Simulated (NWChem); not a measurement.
Species: C$_{3}$H$_{4}$ClF; SMILES C/C(F)=C\Cl

Results from NWChem. Pople sets run with spherical d functions. STO-3G and 3-21G are far too small for this property and stand as cheap habits. The geometry was optimised at PBE0/def2-SVP. Field at 589 nm.

Problem. Among these, which level gives the highest value of “anisotropy (bohr³)”?
A) B3LYP/STO-3G
B) B3LYP/aug-cc-pVDZ
C) B3LYP/def2-SVPD
D) B3LYP/6-31G*

Solution. D, B3LYP/6-31G*. Values: B3LYP/STO-3G 25.3; B3LYP/def2-SVPD 29.7; B3LYP/aug-cc-pVDZ 30.0; B3LYP/6-31G* 32.2
